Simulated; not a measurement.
# N on Cu(111): change of the work function, part 4 of 4

Wanted: Δφ(θ) for N/Cu(111), starting from the fcc site.

Plane-wave DFT, PBE, built-in PAW (set soft_1); PAW set soft_1.

So far, work function, upper face (eV): step 2 (the clean slab) 4.79; step 3 (37 atoms, coverage 0.111 ML, cell 3x3) 5.21; step 4 (17 atoms, coverage 0.25 ML, cell 2x2) 5.84; step 5 (18 atoms, coverage 0.5 ML, cell 2x2) 6.65.

### 6. Adsorbate added, k-mesh 12×12×1, coverage 1 ML

System of this step: Cu4N (N/Cu(111)). The cell holds 5 atoms: 4 Cu and 1 N. Cell: a = 2.553 Å, b = 2.553 Å, c = 25.736 Å, α = 90.0°, β = 90.0°, γ = 60.0°. Vacuum lies along c.

Another coverage, to see how the dipoles act on each other as their distance changes.

Contents of input.yaml:

```yaml
crystal:
  lattice:
    - [2.5526554801, 0.0, 0.0]
    - [1.27632774, 2.2106644929, 0.0]
    - [0.0, 0.0, 25.7358912478]
  atoms:
    - { symbol: Cu, position: [0.0, 0.0, 0.3497061716] }
    - { symbol: Cu, position: [0.3333333333, 0.3333333333, 0.4306916891] }
    - { symbol: Cu, position: [0.6666666667, 0.6666666667, 0.5116772066] }
    - { symbol: Cu, position: [0.0, 0.0, 0.5926627242] }
    - { symbol: "N", position: [0.3333333333, 0.3333333333, 0.6502938284] }
kpoints:
  mp_grid: { grid: [12, 12, 1] }
hamiltonian:
  xc: pbe
  pseudopotentials: { kind: paw, paw: { folder: soft_1 } }
scf:
  occupations: { method: fermi_dirac, width: 0.1 }
  convergence: { dr2_threshold: 1.0e-08 }
efield:
  axis: 3
  dipole_correction: true
  ramp_position: 0.97
  ramp_width: 0.06
relax:
  f_tol: 0.02
  max_steps: 60
  constraints: [{ sites: [0, 1] }]
output:
  write_potential: true
  write_density: true
  volumetric_format: npy
```

The run is started by

```bash
$ dft run input.yaml --threads 4 --pin off --max-ram 16384MiB --backend cpu --events-out ev --progress --plain --runs-dir out
```

Numbers of over 12 decimals in the logs are rounded to 6 here.

Output:

```text
[...]
Crystal: 5 atoms, lattice volume = 145.229 Å³
Basis set: ecut = 420 eV, 2913 PW (Γ), exchange–correlation on 36×36×360 points (8 copies of the dense FFT grid, shifted against one another)
Bands: 49, of which v1, the nominal top of the filled ones, is band 41 counted from 1 (40 counted from 0)
Symmetry: 6 space group operations
[...]
--- Relaxed structure (5 steps of the walk, 5 accepted, 0 SCFs on fresh bases) ---
  F+E_penalty+E_count = -26880.75868271 eV   max|allowed force component| = 1.049e-2 eV/Å
  atoms:
[...]
- { symbol: Cu, position: [0.333333, 0.333333, 0.4306916891] }
    - { symbol: Cu, position: [0.666667, 0.666667, 0.511852] }
[...]
- { symbol: N, position: [0.333333, 0.333333, 0.643990] }
[key lines of the parts left out:]
SCF converged after 13 iterations
Free energy (F): -26880.758683 eV
Fermi energy:    1.864355 eV
Dipole field:    D = -0.103342 V/Å  (p = -0.082941 e·Å, saw-weighted, corrected)
Work function:   Φ+ = 7.5234 eV   Φ− = 4.8638 eV
```

Elapsed: 28 s, on 4 threads of Arm Neoverse V1, shared host; peak memory 0.49 GiB; 1.8 min of CPU time.

Relaxation path:

```
step  energy less that of the first step (eV)  largest force component (eV/Å)
   1                                   0.0000                          1.6623
   2                                  -0.0894                          1.4057
   3                                  -0.1929                          1.0262
   4                                  -0.2384                          0.1735
   5                                  -0.2413                          0.0105
```

The run keeps the 6 symmetry operations that it works with, so distortions that break them were not tested.

The atoms that moved most (Å):

```
atom     dx     dy      dz  length
  N5  0.000  0.000  -0.162   0.162
 Cu4  0.000  0.000   0.107   0.107
```

Final coordinates:

```
Cu N
1.0
     2.55266    0.00000    0.00000
     1.27633    2.21066    0.00000
     0.00000    0.00000   25.73589
Cu N
4 1
Direct
  0.00000 0.00000 0.34971
  0.33333 0.33333 0.43069
  0.66667 0.66667 0.51185
  0.00000 0.00000 0.59680
  0.33333 0.33333 0.64399
```

Running mean over 2.084 Å of the planar mean; the ramp of the sawtooth is left out. Table of electron's electrostatic potential energy less the Fermi level by z:

z (Å), electron's electrostatic potential energy less the Fermi level (eV) and a bar from the least value:
```
        4        4.9 ##########################
        5        4.9 ##########################
        6        4.8 ##########################
        7        4.2 #########################
        8       -3.2 ##############
        9       -9.4 #####
       10       -9.7 ####
       11       -9.7 ####
       12       -9.7 ####
       13       -9.7 ####
       14       -9.1 #####
       15      -10.6 ###
       16      -12.5 
       17       -1.5 ################
       18        6.1 ############################
       19        7.5 ##############################
       20        7.5 ##############################
       21        7.5 ##############################
       22        7.5 ##############################
```

The relaxation took 5 steps and lowered the energy by 0.24 eV; the largest force on the free atoms ends at 0.010 eV/Å.

The covered face has 7.52 eV, +2.74 eV against the clean one; the bare back face has moved by +0.08 eV, a measure of how thin the slab is.

### 7. Work function against coverage

This step: plane-wave DFT, PBE, built-in PAW (set soft_1); work function against coverage; PAW set soft_1.

The runs are now put side by side.

This step gave:

```
work function of the clean face     : 4.786 eV
largest change of the work function : 2.738 eV
```

Work function of the covered face against coverage:

```
coverage (adsorbates/nm²)  work function of the covered face (eV)
                     0.00                                    4.79
                     1.97                                    5.21
                     4.43                                    5.84
                     8.86                                    6.65
                    17.72                                    7.52
```

The dipole per adsorbate comes from the change of the cell's dipole. Coverage, by row:

```
coverage (1/nm²)  coverage (ML)  work function (eV)  change (eV)  dipole per adsorbate, positive end outwards (debye)  mean height of the added atoms over the highest substrate atom (Å)
           1.969         0.1111               5.209       0.4238                                               -0.538                                                              0.9986
            4.43           0.25               5.838        1.052                                               -0.591                                                               1.018
            8.86            0.5               6.646         1.86                                               -0.527                                                              0.9845
           17.72              1               7.523        2.738                                               -0.398                                                               1.214
```

### 8. Results

| Quantity | Value |
| --- | --- |
| work function of the clean face | 4.79 eV |
| work function at 0.11 ML | 5.21 eV |
| work function at 0.25 ML | 5.84 eV |
| work function at 0.5 ML | 6.65 eV |
| work function at 1 ML | 7.52 eV |
| dipole per adsorbate at 0.11 ML, positive end outwards | -0.54 D |

N raises the work function of Cu(111) at the lowest coverage, by 0.42 eV: the adsorbate layer has its negative end outwards. The slab has 4 layers, at the tabulated experimental lattice constant, one starting site was run, and quantum-size effects of a slab this thin can reach one or two tenths of an eV.

[Logs are printed without paths, hosts, clocks, repeated set-up lines and the standing remarks that a program may print on its own settings, such as how far it seeks lower states.]

[Hosts, paths, dates, database ids (printed as entryN), source tags and the programs' standing remarks are cut or masked in the printed files.]

[Maps of the electrostatic potential energy from the program leave out the sawtooth potential of an applied field or a dipole correction, so their vacuum need not be flat; planar profiles and work functions include it.]
